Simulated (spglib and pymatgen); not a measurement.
Film: Nb2C, Pnma (No. 62), a = 11.0356 Å, b = 3.1063 Å, c = 4.9923 Å, α = β = γ = 90.00°.

Substrate: Cu, Fm-3m (No. 225), a = b = c = 3.5774 Å, α = β = γ = 90.00°; face (110).

Task: How well do low-index faces of Nb2C match Cu (110)? Give a small common cell within about 3 % in length and 1 % in angle.

Result: One answer among several that fit: lattice matching after Zur and McGill, cells up to 250 Å², about 3 % in length and 1 % in angle, strain as put on the film; geometry alone, chemistry at the interface ignored.

```tsv
film face	film meshes	substrate meshes	area (Å²)	side 1 (Å)	side 2 (Å)	angle (°)	strain 1 (%)	strain 2 (%)
(100)	7	12	108.6	5.06	21.46	90.0	+1.3	-1.3
(010)	1	6	54.3	5.06	10.73	90.0	+1.3	-2.7
(001)	4	15	135.7	6.20	21.91	90.0	-0.3	-0.7
(110)	4	26	235.3	5.06	46.51	90.0	+1.3	+1.4
```

Cu: The structure is the DFT-relaxed one (GGA, GGA+U or r2SCAN) of Materials Project entry mp-30.

Structure: Materials Project mp-569989, relaxed with DFT. By spglib and pymatgen, symprec 0.01 Å.
